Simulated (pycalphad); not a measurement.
Phase fractions of Mg-6.38Cu-0.34Al (at.%)

Computed with pycalphad from the COST 507 light-alloy database (1999), at 1 atm. These are 1990s assessments: newer ones move some temperatures and phases. Amounts are mole fractions of atoms. Kinetics are ignored, which matters at the lower temperatures.

```tsv
T (K)	liquid	hcp	CUMG2	LAVES_C15
875	1.000	-	-	-
850	0.801	0.199	-	-
825	0.612	0.388	-	-
800	0.500	0.500	-	-
775	0.427	0.573	-	-
750	-	0.816	0.170	0.015
725	-	0.815	0.170	0.015
700	-	0.815	0.170	0.015
675	-	0.815	0.169	0.015
650	-	0.815	0.169	0.016
625	-	0.815	0.169	0.016
600	-	0.815	0.169	0.016
575	-	0.815	0.169	0.016
550	-	0.815	0.169	0.016
525	-	0.815	0.169	0.016
500	-	0.815	0.169	0.016
475	-	0.814	0.170	0.016
450	-	0.814	0.170	0.016
425	-	0.814	0.170	0.016
400	-	0.814	0.170	0.016
375	-	0.814	0.170	0.016
350	-	0.814	0.171	0.015
```

Database names, with the compositions (at.%) that they take in these runs: CUMG2: Mg 67 Cu 33; LAVES_C15: Cu 45-47 Mg 33 Al 19-22.
